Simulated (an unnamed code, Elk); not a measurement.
# InF (model structure): optical spectrum from first principles, part 2 of 2

Aim: the dielectric function of InF (model structure), and the optical constants that follow from it. The cell was made here by substitution or stacking, whether or not such a phase is known. It was built so: All Tl replaced by In in the I4/mmm structure of TlF. The cell is first relaxed with the unnamed code.

Elk 11.2.3 (patched build); DFT, PBEsol, all-electron APW+lo, Dirac cores, scalar-relativistic bands, independent-particle optical response without local fields.

So far: The starting structure; Relaxation.

**3. Ground state**

The self-consistent density comes first; it also tells whether there is a gap, which decides the occupations and the need for a Drude term.

This step: DFT, PBEsol, all-electron APW+lo, Dirac cores, scalar-relativistic bands, ground state (Elk 11.2.3 (patched build)).

elk.in reads:

```
tasks
  0
  120

xctype
  22

nempty
  14

lorbcnd
  .true.

rgkmax
  7.0

swidth
  0.0018375

maxscl
  100

epsengy
  1e-05

sppath
  './'

avec
  -3.626279196766 3.626279196766 5.138414014957
  3.626279196766 -3.626279196766 5.138414014957
  3.626279196766 3.626279196766 -5.138414014957

atoms
  2
  'In.in'
  1
  0.000000000000 0.000000000000 0.000000000000   0.000 0.000 0.000
  'F.in'
  1
  0.500000000000 0.500000000000 1.000000000000   0.000 0.000 0.000

ngridk
  9 9 9

vkloff
  0.2500 0.5000 0.6250
```

On the command line:

```bash
> OMP_NUM_THREADS=2 elk
```

Numbers of over 12 decimals in the logs are rounded to 6 here.

The program printed:

```text
┌─────────────────────────┐
│ Elk code version 11.2.3 │
└─────────────────────────┘

All units are atomic (Hartree, Bohr, etc.)

┌─────────────────────────────────────────────────┐
│ Ground-state run starting from atomic densities │
└─────────────────────────────────────────────────┘

Lattice vectors :
  -3.626279197       3.626279197       5.138414015
   3.626279197      -3.626279197       5.138414015
   3.626279197       3.626279197      -5.138414015

Reciprocal lattice vectors :
 -0.4109967791E-17  0.8663405334      0.6113934464
  0.8663405334     -0.4109967791E-17  0.6113934464
  0.8663405334      0.8663405334      0.1353440418E-16

Unit cell volume      :    270.2785385
Brillouin zone volume :   0.9177577132

Muffin-tin inner radius fraction :   0.1000000000E-01

Nuclei treated as point charges

Species : 1 (In)
 parameters loaded from : In.in
 name : indium
 nuclear charge    :   -49.00000000
 electronic charge :    49.00000000
 atomic mass :    209300.4102
 muffin-tin radius :    2.600000000
 number of radial points in muffin-tin :   1193
 inner part over the whole radius :   0.9943151076E-02
 number on inner part of muffin-tin    :    850
 approximate nuclear radius :   0.8768807633E-04
 number of mesh points to nuclear radius :    427
 atomic positions (lattice), magnetic fields (Cartesian) :
  1 :   0.00000000  0.00000000  0.00000000    0.00000000  0.00000000  0.00000000

Species : 2 (F)
 parameters loaded from : F.in
 name : fluorine
 nuclear charge    :   -9.000000000
 electronic charge :    9.000000000
 atomic mass :    34631.97045
 muffin-tin radius :    2.000000000
 number of radial points in muffin-tin :    593
 inner part over the whole radius :   0.9949055222E-02
 number on inner part of muffin-tin    :    410
 approximate nuclear radius :   0.5278478738E-04
 number of mesh points to nuclear radius :    175
 atomic positions (lattice), magnetic fields (Cartesian) :
  1 :   0.50000000  0.50000000  0.00000000    0.00000000  0.00000000  0.00000000

Total number of atoms per unit cell :    2
Total muffin-tin volume :    107.1324983
 ratio of muffin-tin to unit cell volume :   0.3963781174

Spin treatment :
 spin-unpolarised

Number of Bravais lattice symmetries :   16
Number of crystal symmetries         :   16
Crystal has inversion symmetry
Real symmetric eigensolver will be used

k-point grid :      9     9     9
k-point offset :   0.2500000000      0.5000000000      0.6250000000
k-point set is reduced with full crystal symmetry group
Total number of k-points :      405

Muffin-tin radius times maximum |G+k| :    7.000000000
 using average radius
Maximum |G+k| for APW functions       :    3.043478261
Maximum (1/2)|G+k|²                   :    4.631379962
Maximum |G| for potential and density :    12.00000000
Constant for pseudocharge density :    8
 order of it for each species :   15  15
 order of it for pair densities of each species (exact exchange by exxq0 0: 15) :   13   6
Radial integration step length :    1

G-vector grid sizes :     28    28    28
Number of G-vectors :     7807

Maximum angular momentum used for
 APW functions            :    8
 outer part of muffin-tin :    6
 inner part of muffin-tin :    2

Total nuclear charge    :   -58.00000000
Total core charge       :    32.00000000
Total valence charge    :    26.00000000
Total excess charge     :    0.000000000
Total electronic charge :    58.00000000

Effective Wigner radius, rₛ :    1.036171524

Number of empty states         :     28
Total number of valence states :     42
Total number of core states    :     32

Conduction state local-orbitals added automatically
Third-order local-orbitals added for an l without core states : F
Total number of local-orbitals :    123

Exchange-correlation functional :     22     0     0
 PBEsol, Phys. Rev. Lett. 100, 136406 (2008)
 gradient requirement :    1
 generalised gradient approximation (GGA)

Smearing type :    3
 Fermi-Dirac
Smearing width :   0.1837500000E-02
Effective electronic temperature (K) :    580.2366081

Mixing type :    3
 Broyden mixing, J. Phys. A: Math. Gen. 17, L317 (1984)

Kohn-Sham potential initialised from atomic data

┌──────────────────────────────┐
│ Self-consistent loop started │
└──────────────────────────────┘

┌─────────────────┐
│ Loop number : 1 │
└─────────────────┘

Energies :
 Fermi                       :     0.49815566891770E-02
 sum of occupied eigenvalues :     -3598.8847613688
 electron kinetic            :      6277.7673392219
 core electron kinetic       :      6040.8154116639
 Coulomb                     :     -12090.519810206
 Coulomb potential           :     -9652.9899419324
 nuclear-nuclear             :     -601.20359969257
 electron-nuclear            :     -13338.434812869
 Hartree                     :      1849.1186023548
 Madelung                    :     -7264.0248392402
 xc potential                :     -223.66215865832
 exchange                    :     -164.26554440480
 correlation                 :     -3.330580
 electron entropic           :    -0.97234554763798E-09
 total energy                :     -5980.3485951251

Density of states at Fermi energy :   0.1759574508E-04
 (states/Hartree/unit cell)

Estimated indirect band gap :   0.5450869208E-01
 from k-point 372 to k-point 291
Estimated direct band gap   :   0.5593547528E-01
 at k-point 77

Charges :
 core                        :    32.00000000
 valence                     :    26.00000000
 interstitial                :    1.741427559
 muffin-tins (core leakage)
  species : 1 (In)
   atom 1                    :    47.01880322     (  0.1320438702E-03)
  species : 2 (F)
   atom 1                    :    9.239769218     ( -0.2954229261E-06)
 total in muffin-tins        :    56.25857244
 total calculated charge     :    57.99976913
 total charge                :    58.00000000
 error                       :   0.2308725934E-03

┌─────────────────┐
│ Loop number : 2 │
└─────────────────┘

Energies :
 Fermi                       :     0.59068686546377E-02
 sum of occupied eigenvalues :     -3598.8524953671
 electron kinetic            :      6277.6675418184
 core electron kinetic       :      6040.7672410701
 Coulomb                     :     -12090.505572111
 Coulomb potential           :     -9652.9544916581
 nuclear-nuclear             :     -601.20359969257
 electron-nuclear            :     -13338.439901463
 Hartree                     :      1849.1379290449
 Madelung                    :     -7264.0283262817
 xc potential                :     -223.56554552749
 exchange                    :     -164.25973397703
 correlation                 :     -3.330562
 electron entropic           :    -0.10244835674615E-08
 total energy                :     -5980.4283260527

Density of states at Fermi energy :   0.1859617745E-04
 (states/Hartree/unit cell)

Estimated indirect band gap :   0.5450157211E-01
 from k-point 372 to k-point 291
Estimated direct band gap   :   0.5536332880E-01
 at k-point 77

Charges :
 core                        :    32.00000000
 valence                     :    26.00000000
 interstitial                :    1.745532242
 muffin-tins (core leakage)
  species : 1 (In)
   atom 1                    :    47.02176636     (  0.1319592783E-03)
  species : 2 (F)
   atom 1                    :    9.232701396     ( -0.2954227973E-06)
 total in muffin-tins        :    56.25446776
 total calculated charge     :    57.99976931
 total charge                :    58.00000000
 error                       :   0.2306864926E-03

RMS change in Kohn-Sham potential (target) :   0.7822833033     (  0.1000000000E-05)
Absolute change in total energy (target)   :   0.7973092766E-01 (  0.1000000000E-04)

[... 13 loops left out ...]

┌──────────────────┐
│ Loop number : 16 │
└──────────────────┘

Energies :
 Fermi                       :     0.106850
 sum of occupied eigenvalues :     -3594.4038789487
 electron kinetic            :      6277.0106291057
 core electron kinetic       :      6040.9010424158
 Coulomb                     :     -12089.855697513
 Coulomb potential           :     -9651.5106562074
 nuclear-nuclear             :     -601.20359969257
 electron-nuclear            :     -13338.498160320
 Hartree                     :      1849.8460624987
 Madelung                    :     -7264.1003694097
 xc potential                :     -219.90385184692
 exchange                    :     -164.04199506517
 correlation                 :     -3.330070
 electron entropic           :    -0.12400465476069E-06
 total energy                :     -5980.2171334487

Density of states at Fermi energy :   0.3742640991E-02
 (states/Hartree/unit cell)

Estimated indirect band gap :   0.2979862317E-01
 from k-point 77 to k-point 77
Estimated direct band gap   :   0.2979862317E-01
 at k-point 77

Charges :
 core                        :    32.00000000
 valence                     :    26.00000000
 interstitial                :    1.907603902
 muffin-tins (core leakage)
  species : 1 (In)
   atom 1                    :    47.16487887     (  0.1283590343E-03)
  species : 2 (F)
   atom 1                    :    8.927517226     ( -0.2954218115E-06)
 total in muffin-tins        :    56.09239610
 total calculated charge     :    57.99977988
 total charge                :    58.00000000
 error                       :   0.2201190400E-03

RMS change in Kohn-Sham potential (target) :   0.5950365699E-07 (  0.1000000000E-05)
Absolute change in total energy (target)   :   0.1717307896E-05 (  0.1000000000E-04)

Convergence targets achieved

┌──────────────────┐
│ Loop number : 17 │
└──────────────────┘

Energies :
 Fermi                       :     0.106850
 sum of occupied eigenvalues :     -3594.4038787721
 electron kinetic            :      6277.0106282838
 core electron kinetic       :      6040.9010418213
 Coulomb                     :     -12089.855696394
 Coulomb potential           :     -9651.5106553767
 nuclear-nuclear             :     -601.20359969257
 electron-nuclear            :     -13338.498158941
 Hartree                     :      1849.8460622392
 Madelung                    :     -7264.1003687058
 xc potential                :     -219.90385167931
 exchange                    :     -164.04199502903
 correlation                 :     -3.330070
 electron entropic           :    -0.12400489669912E-06
 total energy                :     -5980.2171331163

Density of states at Fermi energy :   0.3742649137E-02
 (states/Hartree/unit cell)

Estimated indirect band gap :   0.2979861473E-01
 from k-point 77 to k-point 77
Estimated direct band gap   :   0.2979861473E-01
 at k-point 77

Charges :
 core                        :    32.00000000
 valence                     :    26.00000000
 interstitial                :    1.907603926
 muffin-tins (core leakage)
  species : 1 (In)
   atom 1                    :    47.16487886     (  0.1283590312E-03)
  species : 2 (F)
   atom 1                    :    8.927517209     ( -0.2954217653E-06)
 total in muffin-tins        :    56.09239607
 total calculated charge     :    57.99977988
 total charge                :    58.00000000
 error                       :   0.2201190369E-03

┌──────────────────────────────┐
│ Self-consistent loop stopped │
└──────────────────────────────┘

Warning : core states of species 1 leak from the muffin-tin :   0.1283590312E-03

Wrote STATE.OUT
```

Read-outs, printed or worked out from the files:

```
total energy           : -5980 Ha
Fermi energy           : 2.908 eV
DOS at the Fermi level : 1.38e-4 states/eV/cell
gap on the k-mesh      : 0.8109 eV
direct gap on the mesh : 0.8109 eV
```

There is a gap, 0.81 eV on this mesh (points off the mesh can give less), so no carriers' term is needed.

**4. Independent particles**

With the density converged, the vertical transitions are summed over the zone.

This step: DFT, PBEsol, all-electron APW+lo, Dirac cores, scalar-relativistic bands, independent-particle optical response without local fields (Elk 11.2.3 (patched build)).

Changes to elk.in since step 3:

```diff
@@ -1,4 +1,7 @@
 tasks
-  0
-  120
+  121
+
+optcomp
+  1 1
+  3 3
 
@@ -17,9 +20,7 @@
 swidth
-  0.0018375
+  0.0036749
 
-maxscl
-  100
-
-epsengy
-  1e-05
+wplot
+  400 100 0
+  0.0 1.10248
```

On the command line:

```bash
> OMP_NUM_THREADS=2 elk
```

The program printed:

```text
┌─────────────────────────────────┐
│ Elk code version 11.2.3 started │
└─────────────────────────────────┘

Info(readinput): the functional depends on the density's gradient
 muffin-tin radial points multiplied by    2.00000
 (not where nrmtscf is given)

┌────────────────────┐
│ Current task : 121 │
└────────────────────┘

Info(dielectric):
 dielectric tensor written to EPSILON_ij.OUT
 optical conductivity written to SIGMA_ij.OUT
 for components
  i = 1, j = 1
  i = 3, j = 3

┌──────────────────┐
│ Elk code stopped │
└──────────────────┘
```

Read-outs, printed or worked out from the files:

| Item | Value |
| --- | --- |
| electronic dielectric constant ε∞, mean over x, y and z (by symmetry where fewer were run) | 11.17 |
| centre of weight of the strongest loss peak in the window | 11.95 eV |

The Im ε has structure finer than the step of the table below, so its rows give means over 1 eV, whole bins alone (the curve runs from 0 to 29.9 eV). Peaks (eV: height): E ∥ x 0.8: 8.16, 1.3: 7.86, 1.7: 8.09, 2.9: 7.63, 4.1: 6.42, 6.5: 5.20; E ∥ z 0.8: 8.82, 1.3: 7.27, 1.8: 7.23, 2.6: 7.32, 3.8: 6.69, 6.5: 4.89.

Sum at mesh points, not converged in k; values under the direct gap are tails of Lorentzian lines. The Im ε by photon energy; means over each step:

```
photon energy (eV)  E ∥ x  E ∥ z
                 1   5.46   5.56
                 2   6.03   6.28
                 3   6.45   5.75
                 4   5.24   5.74
                 5   3.63   3.44
                 6   3.94   3.98
                 7   3.65   3.74
                 8   2.26   2.14
                 9   1.68   1.72
                10   1.83   1.82
                11  0.953  0.948
                12  0.515  0.531
                13  0.426  0.413
                14  0.346  0.362
                15  0.439  0.428
                16  0.738  0.736
                17  0.650  0.663
                18  0.644  0.639
                19  0.776  0.778
                20  0.832  0.836
                21  0.455  0.453
                22  0.351  0.363
                23  0.298  0.291
                24  0.312  0.304
                25  0.251  0.264
                26  0.275  0.271
                27  0.307  0.306
                28  0.271  0.276
                29  0.328  0.323
```

The reflectivity at normal incidence has structure finer than the step of the table below, so its rows give means over 0.5 eV, whole bins alone (the curve runs from 0 to 29.9 eV). Peaks (eV: height): E ∥ x 0.75: 36.5, 1.27: 34.1, 3.00: 31.4, 4.58: 30.3, 6.60: 31.0, 10.57: 31.8, 19.95: 8.74; E ∥ z 0.82: 37.4, 1.80: 31.0, 2.62: 30.7, 3.83: 30.3, 4.42: 31.5, 7.42: 32.7, 10.80: 35.4.

Sum at mesh points, not converged in k. Reflectivity at normal incidence against photon energy; means over each step:

```
photon energy (eV)  E ∥ x (%)  E ∥ z (%)
               0.5       32.0       32.3
               1.0       32.2       32.4
               1.5       31.8       28.9
               2.0       26.5       28.9
               2.5       27.0       29.1
               3.0       30.2       24.6
               3.5       23.7       26.2
               4.0       26.0       28.2
               4.5       29.2       27.6
               5.0       21.0       19.8
               5.5       17.1       17.9
               6.0       19.3       20.9
               6.5       28.7       25.8
               7.0       28.6       28.3
               7.5       27.6       29.5
               8.0       23.2       23.0
               8.5       22.1       20.2
               9.0       19.6       21.4
               9.5       15.3       14.7
              10.0       15.3       15.5
              10.5       29.5       28.7
              11.0       29.3       31.4
              11.5       21.3       19.6
              12.0       13.1       13.1
              12.5       7.48       7.93
              13.0       4.27       3.88
              13.5       3.25       3.15
              14.0       1.37       1.46
              14.5       1.14       1.16
              15.0       1.20       1.13
              15.5       1.56       1.49
              16.0       2.73       2.88
              16.5       3.92       3.65
              17.0       2.45       2.75
              17.5       2.72       2.60
              18.0       2.45       2.37
              18.5       2.46       2.50
              19.0       2.87       2.94
              19.5       5.80       5.75
              20.0       8.12       8.07
              20.5       5.12       5.21
              21.0       3.26       3.53
              21.5       2.86       2.63
              22.0       1.88       1.77
              22.5       1.56       1.80
              23.0       1.10       1.11
              23.5      0.956      0.937
              24.0       1.05       1.02
              24.5      0.844      0.762
              25.0      0.630      0.719
              25.5      0.433      0.457
              26.0      0.498      0.474
              26.5      0.667      0.673
              27.0      0.628      0.627
              27.5      0.571      0.545
              28.0      0.442      0.471
              28.5      0.511      0.548
              29.0      0.630      0.614
              29.5      0.769      0.692
```

The loss function −Im 1/ε at q → 0 has structure finer than the step of the table below, so its rows give means over 1 eV, whole bins alone (the curve runs from 0 to 29.9 eV). Peaks (eV: height): E ∥ x 9.5: 0.688, 11.9: 1.83, 20.2: 1.11; E ∥ z 9.4: 0.741, 11.9: 1.83, 20.1: 1.10.

Sum at mesh points, not converged in k; values under the direct gap are tails of Lorentzian lines. The loss function −Im 1/ε at q → 0 by energy loss; means over each step:

```
energy loss (eV)   E ∥ x   E ∥ z
               1  0.0383  0.0436
               2  0.0888  0.0788
               3   0.122   0.125
               4   0.154   0.156
               5   0.260   0.259
               6   0.208   0.215
               7   0.278   0.266
               8   0.440   0.461
               9   0.599   0.592
              10   0.529   0.532
              11   0.994    1.02
              12    1.68    1.66
              13    1.04    1.01
              14   0.540   0.563
              15   0.389   0.381
              16   0.456   0.455
              17   0.558   0.564
              18   0.528   0.516
              19   0.486   0.487
              20   0.917   0.909
              21   0.840   0.860
              22   0.627   0.619
              23   0.448   0.452
              24   0.418   0.408
              25   0.324   0.337
              26   0.282   0.279
              27   0.321   0.321
              28   0.267   0.267
              29   0.278   0.281
```

At chosen wavelengths:

```
wavelength (nm)   n x    k x  R (%) x   1/α x   n z    k z  R (%) z   1/α z
           1550  3.75  0.973     36.4  126 nm  3.83  1.020     37.3  120 nm
            800  2.98  1.106     30.2   58 nm  2.83  0.821     26.3   78 nm
            633  2.46  1.149     26.0   44 nm  2.77  1.264     29.9   40 nm
            405  2.29  1.571     31.1   21 nm  2.08  1.225     24.3   26 nm
            365  1.88  1.397     26.6   21 nm  2.37  1.261     26.8   23 nm
            308  2.25  1.323     26.9   19 nm  1.89  1.500     28.7   16 nm
            193  1.76  1.470     28.0   10 nm  1.74  1.384     26.2   11 nm
```

Below the direct gap, k and the depth come from the tails of the Lorentzian lines, not from transitions.

Rows near the edge hang on the gap, which this functional as a rule makes too small, and phonon-assisted absorption is left out.

**5. Results**

| Quantity | Value |
| --- | --- |
| electronic dielectric constant ε∞, mean over x, y and z (by symmetry where fewer were run) (independent particles) | 11.2 |
| centre of weight of the strongest loss peak in the window, first axis | 12.0 eV |

At this level (PBEsol, independent particles) InF has a mean ε∞ = 11.2 and n = 3.75 at 1550 nm (E ∥ x). The cell shrank by 5.8 % in volume. On the mesh the gap is 0.81 eV and the least direct gap 0.81 eV. The static values by axis are 11.13 (x), 11.23 (z). Excitons and phonon-assisted transitions are missing, and so are local fields; PBEsol gaps are as a rule too small, which pulls the onset down and ε∞ up. Spin-orbit coupling is left out although heavy atoms are present. The sum runs over mesh points 0.26 Å⁻¹ apart with no interpolation, so peaks are partly noise of the mesh; over so small a direct gap single mesh points weigh heavily, so ε∞, n and their changes from run to run can be far off. The mesh is shifted off Γ, so gaps read from it can miss the band edges.

[Machine, clock and banner lines and Python warnings are left out of the logs.]

[Logs are printed without paths, hosts, clocks, repeated set-up lines and the standing remarks that a program may print on its own settings, such as how far it seeks lower states.]

[Hosts, paths, dates, database ids (printed as entryN), source tags and the programs' standing remarks are cut or masked in the printed files.]
